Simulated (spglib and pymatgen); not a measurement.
Space group Pbcm (No. 57); a = 3.043 Å, b = 9.837 Å, c = 9.067 Å, α = 90.00°, β = 90.00°, γ = 90.00°

```
atom  site  symmetry       x       y       z
----  ----  --------  ------  ------  ------
Mg      4d       ..m  0.1241  0.6507  0.2500
Cu      8e         1  0.3469  0.3849  0.0698
O       8e         1  0.3651  0.0440  0.1169
O       4c       2..  0.0074  0.7500  0.0000
O       4d       ..m  0.3711  0.2987  0.2500
```

Primitive lattice vectors (Å):
```
3.0432  0.0000  0.0000
0.0000  9.8367  0.0000
0.0000  0.0000  9.0674
```

**Question.** Give the reciprocal lattice vectors (with 2π) and the volume of the Brillouin zone.

**Answer.** rows in 1/Å:
```
2.0647  0.0000  0.0000
0.0000  0.6388  0.0000
0.0000  0.0000  0.6929
```

Zone volume 0.9139 Å⁻³.

**Question.** How many irreducible k-points remain of a Γ-centred 8×4×4 mesh, with time reversal?

**Answer.** 45 of 128.

The structure is the DFT-relaxed one (GGA, GGA+U or r2SCAN) of Materials Project entry mp-1041631. Worked out with spglib and pymatgen to 0.01 Å.
